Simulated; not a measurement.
# What SiPb (model cell, started as CsCl type) distorts into, part 2 of 3

Which phase does SiPb (model cell, started as CsCl type) fall into along its unstable mode, and how much energy does it gain?

DFT LDA, scalar-relativistic, plane waves, PAW.

So far, highest frequency on the path or at a solved wavevector (cm⁻¹): step 2 (response at finite wavevector) 171. Also lowest frequency on the path (cm⁻¹): step 2 -49.0.

The structure was built from a prototype and need not be the compound's stable phase.

### Step 5. Energy along the mode, all amplitudes (two of the runs are shown above)

An imaginary frequency means negative curvature, so the energy should fall and then rise again as anharmonic terms take over.

Numbers from this step:

| Quantity | Value |
| --- | --- |
| depth at the lowest point sampled | 17.86 meV/atom |
| largest atomic shift at that point | 0.45 Å |

Energy from the parent against largest atomic shift:

```tsv
largest atomic shift (Å)	energy from the parent (meV/atom)
0.000	0
0.040	-0.141
0.080	-0.604
0.140	-1.96
0.220	-5.45
0.320	-11.6
0.450	-17.9
0.600	-9.95
```

Displacement at unit largest shift by atom:

```tsv
atom	x (Å)	y (Å)	z (Å)	size
Pb1	0.00	0.31	0.14	0.33
Pb2	0.00	-0.31	-0.14	0.33
Si3	0.00	0.40	0.92	1.00
Si4	0.00	-0.40	-0.92	1.00
```

The lowest of the steps tried is at 0.45 Å, 17.9 meV/atom below the parent; the bottom of the well need not coincide with a step.

### Step 6. Relaxing from the distorted cell

Starting from the lowest point found, all atoms and the cell are let go, so that strain and other modes of the same symmetry can join in.

Contents of input.yaml:

```yaml
crystal:
  lattice:
    - [-3.5460626795, 0.0, 0.0]
    - [0.0, -3.5460626795, -3.5460626795]
    - [0.0, -3.5460626795, 3.5460626795]
  atoms:
    - { symbol: Pb, position: [1.0, 0.4720402339, 0.4891639912] }
    - { symbol: Pb, position: [1.0, 1.0279597661, 1.0108360088] }
    - { symbol: Si, position: [0.5, -0.0836689494, 0.5324265042] }
    - { symbol: Si, position: [0.5, 0.5836689494, -0.0324265042] }
kpoints:
  mp_grid: { grid: [10, 8, 8] }
hamiltonian:
  xc: lda
scf:
  occupations: { method: methfessel_paxton, width: 0.15 }
output:
  forces: true
  stress: true
  eigenvalues: true
relax:
  adjacent_minimum: "off"
  f_tol: 0.002
  max_steps: 120
  cell: { stress_tol: 0.03 }
```

Run with:

```console
$ dft run input.yaml --threads 4 --pin off --max-ram 7168MiB --backend cpu --events-out ev --progress --plain --runs-dir out
```

Numbers of over 12 decimals in the logs are rounded to 6 here.

The log of the run:

```text
[...]
Crystal: 4 atoms, lattice volume = 89.180 Å³
Basis set: ecut = 420 eV, 1767 PW (Γ)
Bands: 22, of which v1, the nominal top of the filled ones, is band 18 counted from 1 (17 counted from 0)
Symmetry: 4 space group operations
[...]
k-points: 204 of 640
[...]
SCF iter   1: F=—  HF=-24419.936437 eV  |F-HF|=—  |Δ(HF+E_count)|=         —  Δρ=5.09e-3  dr2=1.76e-2  ethr=1.77e-3  ⟨swp⟩=6.5  Hψ=23015  notcnv=0
[...]
SCF iter   6: F=-24419.929688 eV  HF=-24419.929688 eV  |F-HF|=3.31e-8  |Δ(HF+E_count)|=   9.31e-8  S|Δr|=    0.00e0  Δρ=9.16e-6  dr2=5.91e-8  ethr=2.78e-10  ⟨swp⟩=7.4  Hψ=24590  notcnv=0
SCF 1 converged in 6 iterations: F = -24419.929688 eV  dr2 = 5.91e-8
[...]
relax step   1: F+E_penalty+E_count = -24419.92968770 eV  Δ(F+E_penalty+E_count) = +0.000e0 eV  max|allowed force component| = 3.060e-1 eV/Å  Δτ_max = 0.0000 Å  P = +2.070 GPa  Ω = 89.180 Å³  (6 SCF iters, dr2 threshold 1.00e-7 eV, accepted)
Crystal: 4 atoms, lattice volume = 93.144 Å³
Basis set: ecut = 420 eV, 1811 PW (Γ)
[...]
SCF iter   5: F=-24420.041041 eV  HF=-24420.041041 eV  |F-HF|=1.08e-7  |Δ(HF+E_count)|=   7.44e-7  S|Δr|=    0.00e0  Δρ=1.43e-5  dr2=2.82e-7  ethr=1.11e-9  ⟨swp⟩=5.5  Hψ=26133  notcnv=0
SCF 2 converged in 5 iterations: F = -24420.041041 eV  dr2 = 2.82e-7
relax step   2: F+E_penalty+E_count = -24420.04104075 eV  Δ(F+E_penalty+E_count) = -1.114e-1 eV  max|allowed force component| = 3.477e-1 eV/Å  Δτ_max = 0.0748 Å  P = -1.183 GPa  Ω = 93.144 Å³  energy of the carried Pulay correction = -6.880e-4 eV  (5 SCF iters, dr2 threshold 4.00e-7 eV, accepted)
Crystal: 4 atoms, lattice volume = 93.159 Å³
Basis set: ecut = 420 eV, 1819 PW (Γ)
[...]
SCF iter   6: F=-24420.076148 eV  HF=-24420.076148 eV  |F-HF|=2.93e-8  |Δ(HF+E_count)|=   1.34e-7  S|Δr|=    0.00e0  Δρ=6.69e-6  dr2=7.24e-8  ethr=1.11e-9  ⟨swp⟩=7.8  Hψ=23766  notcnv=0
SCF 3 converged in 6 iterations: F = -24420.076148 eV  dr2 = 7.24e-8
relax step   3: F+E_penalty+E_count = -24420.07614773 eV  Δ(F+E_penalty+E_count) = -3.511e-2 eV  max|allowed force component| = 9.186e-1 eV/Å  Δτ_max = 0.1551 Å  P = +0.730 GPa  Ω = 93.159 Å³  energy of the carried Pulay correction = -6.904e-4 eV  (6 SCF iters, dr2 threshold 4.00e-7 eV, accepted)
[... from here on, the SCF cycles and remarks between the steps are left out ...]
relax step   4: F+E_penalty+E_count = -24420.13710060 eV  Δ(F+E_penalty+E_count) = -6.095e-2 eV  max|allowed force component| = 2.474e-1 eV/Å  Δτ_max = 0.1025 Å  P = -0.636 GPa  Ω = 92.691 Å³  energy of the carried Pulay correction = -6.108e-4 eV  (6 SCF iters, dr2 threshold 4.00e-7 eV, accepted)
relax step   5: F+E_penalty+E_count = -24420.18695728 eV  Δ(F+E_penalty+E_count) = -4.986e-2 eV  max|allowed force component| = 4.580e-2 eV/Å  Δτ_max = 0.1352 Å  P = -0.167 GPa  Ω = 92.770 Å³  energy of the carried Pulay correction = -6.243e-4 eV  (6 SCF iters, dr2 threshold 4.00e-7 eV, accepted)
relax step   6: F+E_penalty+E_count = -24420.19203525 eV  Δ(F+E_penalty+E_count) = -5.078e-3 eV  max|allowed force component| = 6.135e-2 eV/Å  Δτ_max = 0.0249 Å  P = +1.306 GPa  Ω = 91.000 Å³  energy of the carried Pulay correction = -3.195e-4 eV  (5 SCF iters, dr2 threshold 4.00e-7 eV, accepted)
relax step   7: F+E_penalty+E_count = -24420.20166310 eV  Δ(F+E_penalty+E_count) = -9.628e-3 eV  max|allowed force component| = 2.175e-2 eV/Å  Δτ_max = 0.0188 Å  P = -0.057 GPa  Ω = 92.771 Å³  energy of the carried Pulay correction = -6.245e-4 eV  (5 SCF iters, dr2 threshold 4.00e-7 eV, accepted)
relax step   8: F+E_penalty+E_count = -24420.20455762 eV  Δ(F+E_penalty+E_count) = -2.895e-3 eV  max|allowed force component| = 5.141e-2 eV/Å  Δτ_max = 0.0257 Å  P = -0.358 GPa  Ω = 93.886 Å³  energy of the carried Pulay correction = -8.133e-4 eV  (5 SCF iters, dr2 threshold 2.75e-7 eV, accepted)
relax step   9: F+E_penalty+E_count = -24420.20544382 eV  Δ(F+E_penalty+E_count) = -8.862e-4 eV  max|allowed force component| = 4.057e-2 eV/Å  Δτ_max = 0.0139 Å  P = +0.192 GPa  Ω = 93.658 Å³  energy of the carried Pulay correction = -7.750e-4 eV  (5 SCF iters, dr2 threshold 4.00e-7 eV, accepted)
relax step  10: F+E_penalty+E_count = -24420.20789832 eV  Δ(F+E_penalty+E_count) = -2.455e-3 eV  max|allowed force component| = 2.020e-2 eV/Å  Δτ_max = 0.0173 Å  P = +0.200 GPa  Ω = 93.758 Å³  energy of the carried Pulay correction = -7.918e-4 eV  (5 SCF iters, dr2 threshold 4.00e-7 eV, accepted)
relax step  11: F+E_penalty+E_count = -24420.20733379 eV  Δ(F+E_penalty+E_count) = +5.645e-4 eV  max|allowed force component| = 7.288e-2 eV/Å  Δτ_max = 0.0251 Å  P = +0.042 GPa  Ω = 94.600 Å³  energy of the carried Pulay correction = -9.332e-4 eV  (5 SCF iters, dr2 threshold 3.34e-7 eV, rejected (line search))
relax step  12: F+E_penalty+E_count = -24420.20978328 eV  Δ(F+E_penalty+E_count) = -1.885e-3 eV  max|allowed force component| = 7.367e-3 eV/Å  Δτ_max = 0.0170 Å  P = -0.017 GPa  Ω = 94.275 Å³  energy of the carried Pulay correction = -8.787e-4 eV  (9 SCF iters, accepted)
relax step  13: F+E_penalty+E_count = -24420.21398015 eV  Δ(F+E_penalty+E_count) = -4.197e-3 eV  max|allowed force component| = 2.175e-2 eV/Å  Δτ_max = 0.0279 Å  P = -0.127 GPa  Ω = 94.657 Å³  energy of the carried Pulay correction = -9.426e-4 eV  (5 SCF iters, dr2 threshold 9.90e-8 eV, accepted)
relax step  14: F+E_penalty+E_count = -24420.21299669 eV  Δ(F+E_penalty+E_count) = +9.835e-4 eV  max|allowed force component| = 2.550e-2 eV/Å  Δτ_max = 0.0465 Å  P = +0.073 GPa  Ω = 94.740 Å³  energy of the carried Pulay correction = -9.565e-4 eV  (6 SCF iters, dr2 threshold 4.00e-7 eV, rejected (line search))
relax step  15: F+E_penalty+E_count = -24420.21705462 eV  Δ(F+E_penalty+E_count) = -3.074e-3 eV  max|allowed force component| = 4.304e-2 eV/Å  Δτ_max = 0.0223 Å  P = -0.379 GPa  Ω = 95.130 Å³  energy of the carried Pulay correction = -1.021e-3 eV  (9 SCF iters, accepted)
relax step  16: F+E_penalty+E_count = -24420.21688463 eV  Δ(F+E_penalty+E_count) = +1.700e-4 eV  max|allowed force component| = 9.236e-2 eV/Å  Δτ_max = 0.0127 Å  P = +0.512 GPa  Ω = 94.045 Å³  energy of the carried Pulay correction = -8.400e-4 eV  (5 SCF iters, dr2 threshold 4.00e-7 eV, rejected (line search))
relax step  17: F+E_penalty+E_count = -24420.22035402 eV  Δ(F+E_penalty+E_count) = -3.299e-3 eV  max|allowed force component| = 4.801e-3 eV/Å  Δτ_max = 0.0044 Å  P = -0.012 GPa  Ω = 94.520 Å³  energy of the carried Pulay correction = -9.198e-4 eV  (8 SCF iters, accepted)
relax step  18: F+E_penalty+E_count = -24420.22046100 eV  Δ(F+E_penalty+E_count) = -1.070e-4 eV  max|allowed force component| = 1.756e-2 eV/Å  Δτ_max = 0.0074 Å  P = -0.034 GPa  Ω = 94.529 Å³  energy of the carried Pulay correction = -9.213e-4 eV  (5 SCF iters, dr2 threshold 5.24e-8 eV, accepted)
relax step  19: F+E_penalty+E_count = -24420.22066599 eV  Δ(F+E_penalty+E_count) = -2.050e-4 eV  max|allowed force component| = 3.163e-3 eV/Å  Δτ_max = 0.0067 Å  P = -0.024 GPa  Ω = 94.510 Å³  energy of the carried Pulay correction = -9.181e-4 eV  (5 SCF iters, dr2 threshold 3.01e-8 eV, accepted)
relax step  20: F+E_penalty+E_count = -24420.22071132 eV  Δ(F+E_penalty+E_count) = -4.533e-5 eV  max|allowed force component| = 1.765e-3 eV/Å  Δτ_max = 0.0013 Å  P = +0.009 GPa  Ω = 94.473 Å³  energy of the carried Pulay correction = -9.119e-4 eV  (4 SCF iters, dr2 threshold 1.02e-8 eV, accepted)
relax step  21: F+E_penalty+E_count = -24420.22773085 eV  Δ(F+E_penalty+E_count) = -7.020e-3 eV  max|allowed force component| = 1.585e-3 eV/Å  Δτ_max = 0.0000 Å  P = +0.103 GPa  Ω = 94.473 Å³  stress off target by 2.18e-1 GPa  SCF on the basis re-selected at this cell (its energy is not comparable with the rows above)  (5 SCF iters)
relax step  22: F+E_penalty+E_count = -24420.22815328 eV  Δ(F+E_penalty+E_count) = -4.224e-4 eV  max|allowed force component| = 6.859e-3 eV/Å  Δτ_max = 0.0040 Å  P = +0.004 GPa  Ω = 94.724 Å³  energy of the carried Pulay correction = -4.090e-5 eV  (4 SCF iters, dr2 threshold 1.19e-7 eV, accepted)
relax step  23: F+E_penalty+E_count = -24420.22818091 eV  Δ(F+E_penalty+E_count) = -2.763e-5 eV  max|allowed force component| = 2.628e-3 eV/Å  Δτ_max = 0.0020 Å  P = -0.000 GPa  Ω = 94.757 Å³  energy of the carried Pulay correction = -4.731e-5 eV  (5 SCF iters, dr2 threshold 4.10e-9 eV, accepted)
relax step  24: F+E_penalty+E_count = -24420.22818430 eV  Δ(F+E_penalty+E_count) = -3.386e-6 eV  max|allowed force component| = 1.254e-3 eV/Å  Δτ_max = 0.0008 Å  P = +0.001 GPa  Ω = 94.752 Å³  energy of the carried Pulay correction = -4.641e-5 eV  (5 SCF iters, dr2 threshold 4.32e-10 eV, accepted)
[...]
SCF iter   4: F=-24420.228237 eV  HF=-24420.228237 eV  |F-HF|=3.64e-12  |Δ(HF+E_count)|=  7.28e-12  S|Δr|=    0.00e0  Δρ=5.15e-8  dr2=1.39e-12  ethr=1.00e-12  ⟨swp⟩=7.5  Hψ=25828  notcnv=0
SCF 25 converged in 4 iterations: F = -24420.228237 eV  dr2 = 1.39e-12
relax step  25: F+E_penalty+E_count = -24420.22823698 eV  Δ(F+E_penalty+E_count) = -5.268e-5 eV  max|allowed force component| = 1.278e-3 eV/Å  Δτ_max = 0.0000 Å  P = +0.001 GPa  Ω = 94.752 Å³  stress off target by 2.21e-3 GPa  SCF on the basis re-selected at this cell (its energy is not comparable with the rows above)  (4 SCF iters)
[...]
SCF converged after 4 iterations
[...]
Free energy (F): -24420.228237 eV
[...]
Internal energy: -24420.228888 eV  (E = F + TS)
E sigma→0 (E₀):  -24420.228400 eV
Entropy (-TS):   0.000651 eV (0.163 meV/atom)
Fermi energy:    9.644818 eV
Step filling:    the computed levels leave a gap of 0.0031 eV = 0.0 smearing widths at the electron count; against every level under it full and every level over it empty, smearing changes F+E_penalty+E_count by +0.089 meV and its σ→0 estimate by -0.074 meV
[...]
--- Forces (eV/Å), atoms counted from 1 ---
  atom   1  Pb     0.00000000    -0.00004244    -0.00058382
  atom   2  Pb     0.00000000     0.00004244     0.00058382
  atom   3  Si     0.00000000     0.00028582     0.00127768
  atom   4  Si     0.00000000    -0.00028582    -0.00127768
  max |Σ_I F_I| component: 0.00e0 eV/Å
--- Stress (GPa, compression-positive) ---
        0.002210      -0.000000       0.000000
       -0.000000       0.000005      -0.001831
        0.000000      -0.001831      -0.000412
  P = ⅓ Tr σ = 0.0006 GPa (0.006 kbar)
--- Band table (eV; the first three rows and the last of 204) ---
  k-point 0: bands = [... 14 lower, 6.2358, 7.7005, 7.8169, 8.7092, 11.0519, 11.7366, 12.9300, 13.0976]
  k-point 1: bands = [... 14 lower, 6.4319, 7.7380, 7.7645, 8.7149, 10.8583, 11.5189, 12.8531, 13.1943]
  k-point 2: bands = [... 14 lower, 7.0124, 7.6379, 7.9439, 8.6335, 10.4093, 11.1799, 12.3881, 13.3670]
  k-point 203: bands = [... 14 lower, 4.6710, 5.0981, 5.5451, 5.9157, 10.8533, 12.1761, 13.7532, 13.9030]
--- Relaxed structure (23 steps of the walk, 20 accepted, 2 SCFs on fresh bases) ---
  F+E_penalty+E_count = -24420.22823698 eV   max|allowed force component| = 1.278e-3 eV/Å   (the final SCF, on the basis selected at the relaxed cell)
  cell:  # Å, volume = 94.7522 Å³
    - [-3.892370, 0.0, 0.0]
    - [0.0, -3.272867, -2.820425]
    - [0.0, -4.238078, 3.785636]
  atoms:
    - { symbol: Pb, position: [1.0, 0.452961, 0.479634] }
    - { symbol: Pb, position: [1.0, 1.047039, 1.020366] }
    - { symbol: Si, position: [0.5, -0.069910, 0.576988] }
    - { symbol: Si, position: [0.5, 0.569910, -0.076988] }
```

Run time: 2.9 min. Hardware: 4 threads of Arm Neoverse V1, shared host; peak memory 0.64 GiB; 11 min of CPU time.

The steps of the relaxation (22 of 25):

```tsv
step	energy less that of the first step (eV)	largest force component (eV/Å)	pressure (GPa)	volume (Å³)
1	0.0000	0.3060	2.07	89.18
2	-0.1114	0.3477	-1.18	93.14
3	-0.1465	0.9186	0.73	93.16
4	-0.2074	0.2474	-0.64	92.69
6	-0.2623	0.0614	1.31	91.00
7	-0.2720	0.0217	-0.06	92.77
8	-0.2749	0.0514	-0.36	93.89
9	-0.2758	0.0406	0.19	93.66
10	-0.2782	0.0202	0.20	93.76
11	-0.2776	0.0729	0.04	94.60
12	-0.2801	0.0074	-0.02	94.27
14	-0.2833	0.0255	0.07	94.74
15	-0.2874	0.0430	-0.38	95.13
16	-0.2872	0.0924	0.51	94.04
17	-0.2907	0.0048	-0.01	94.52
18	-0.2908	0.0176	-0.03	94.53
19	-0.2910	0.0032	-0.02	94.51
20	-0.2910	0.0018	0.01	94.47
22	-0.2985	0.0069	0.00	94.72
23	-0.2985	0.0026	0.00	94.76
24	-0.2985	0.0013	0.00	94.75
25*	-0.2985	0.0013	0.00	94.75
```

Relaxation steps marked * repeat the geometry before them on a plane-wave basis chosen anew for their cell, so energy and pressure can jump there. Other such steps can lie between the rows shown. Relaxation steps 11, 14, 16 were tried and not accepted.

The run keeps the 4 symmetry operations that it works with, so distortions that break them were not tested.

```tsv
cell as run	before	after	change
a (Å)	3.546	3.892	+9.8 %
b (Å)	5.015	4.320	-13.8 %
c (Å)	5.015	5.683	+13.3 %
α (°)	90.00	82.53	-8.3 %
volume (Å³/atom)	22.30	23.69	+6.2 %
```

The atoms that moved most (Å, as changes of fractional coordinates times the final cell):

```tsv
atom	dx	dy	dz	length
Si3	0.000	-0.234	0.130	0.268
Si4	0.000	0.234	-0.130	0.268
Pb1	0.000	0.103	0.018	0.104
Pb2	0.000	-0.103	-0.018	0.104
```

Final coordinates:

```xyz
4
Lattice="-3.8924 0.0000 0.0000 0.0000 -3.2729 -2.8204 0.0000 -4.2381 3.7856" Properties=species:S:1:pos:R:3 pbc="T T T"
Pb   -3.8924   -3.5152    0.5382
Pb   -3.8924   -7.7512    0.9096
Si   -1.9462   -2.2165    2.3814
Si   -1.9462   -1.5390   -1.8988
```

This step gave:

```
pressure        : 6.01e-4 GPa
volume per atom : 23.69 Å³
```

The distorted start has space group P2/m; the relaxation ends in P2/m.

### Step 7. The new phase in its own primitive cell

The relaxed structure is symmetrised, reduced to its primitive cell and relaxed tightly, as its phonons need.

input.yaml, the sections that differ from step 6:

```yaml
crystal:
  lattice:
    - [4.3204687328, 0.0, 0.0]
    - [0.0, 3.892370181, 0.0]
    - [-0.7391703632, 0.0, 5.6343568507]
  atoms:
    - { symbol: Pb, position: [0.202960661, 0.0, 0.270366047] }
    - { symbol: Pb, position: [0.797039339, 0.0, 0.729633953] }
    - { symbol: Si, position: [0.6800896997, 0.5, 0.1730119028] }
    - { symbol: Si, position: [0.3199103003, 0.5, 0.8269880972] }
kpoints:
  mp_grid: { grid: [8, 10, 8] }
relax:
  adjacent_minimum: "off"
  f_tol: 0.001
  max_steps: 60
  cell: { stress_tol: 0.01 }
# hamiltonian, scf, output: as in step 6
```

The log of the run:

```text
[...]
Crystal: 4 atoms, lattice volume = 94.752 Å³
Basis set: ecut = 420 eV, 1863 PW (Γ)
Bands: 22, of which v1, the nominal top of the filled ones, is band 18 counted from 1 (17 counted from 0)
Symmetry: 4 space group operations
[...]
k-points: 204 of 640
[...]
--- Relaxed structure (2 steps of the walk, 2 accepted, 1 SCFs on fresh bases) ---
[...]
cell:  # Å, volume = 94.7574 Å³
    - [4.320347, 0.0, 5.9385062565545015e-6]
    - [0.0, 3.892511, 0.0]
    - [-0.739142, 0.0, 5.634619]
  atoms:
    - { symbol: Pb, position: [0.202978, 0.0, 0.270383] }
    - { symbol: Pb, position: [0.797022, 0.0, 0.729617] }
    - { symbol: Si, position: [0.680074, 0.5, 0.173003] }
    - { symbol: Si, position: [0.319926, 0.5, 0.826997] }
[key lines of the parts left out:]
SCF converged after 4 iterations
Free energy (F): -24420.228237 eV
Fermi energy:    9.644118 eV
P = ⅓ Tr σ = -0.0019 GPa (-0.019 kbar)
```

The job ended after 20 s (4 threads; peak memory 0.64 GiB; 79 s of CPU time).

[end of part 2 of 3]

[Logs are printed without paths, hosts, clocks, repeated set-up lines and the standing remarks that a program may print on its own settings, such as how far it seeks lower states.]

[Hosts, paths, dates, database ids (printed as entryN), source tags and the programs' standing remarks are cut or masked in the printed files.]
